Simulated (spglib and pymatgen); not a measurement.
Space group P4/mmm (No. 123); a = b = 3.882 Å, c = 7.759 Å, α = β = γ = 90.00°

```json
[
 {"atom": "Mn", "site": "1b", "symmetry": "4/mmm", "x": "0.0000", "y": "0.0000", "z": "0.5000"},
 {"atom": "Fe", "site": "1a", "symmetry": "4/mmm", "x": "0.0000", "y": "0.0000", "z": "0.0000"},
 {"atom": "Pd", "site": "1c", "symmetry": "4/mmm", "x": "0.5000", "y": "0.5000", "z": "0.0000"},
 {"atom": "Pd", "site": "1d", "symmetry": "4/mmm", "x": "0.5000", "y": "0.5000", "z": "0.5000"},
 {"atom": "Pd", "site": "4i", "symmetry": "2mm.", "x": "0.0000", "y": "0.5000", "z": "0.2451"}
]
```

Task: What layers does a cut along (101) meet, and what is the surface unit cell?

Result: Surface mesh 3.882 Å × 8.676 Å, angle 90.0°, area 33.69 Å². The stacking repeats (up to a lateral shift) every 3.472 Å. Layers (atoms within 0.1 Å grouped), per mesh:

```json
[
 {"layer": "1", "height (Å)": "0.00", "atoms": "Mn Pd", "gap to next (Å)": "0.87"},
 {"layer": "2", "height (Å)": "0.87", "atoms": "Pd2", "gap to next (Å)": "0.87"},
 {"layer": "3", "height (Å)": "1.74", "atoms": "Pd Fe", "gap to next (Å)": "0.87"},
 {"layer": "4", "height (Å)": "2.60", "atoms": "Pd2", "gap to next (Å)": "0.87"}
]
```

The structure is the DFT-relaxed one (GGA, GGA+U or r2SCAN) of Materials Project entry mp-1221696. By spglib and pymatgen, symprec 0.01 Å.
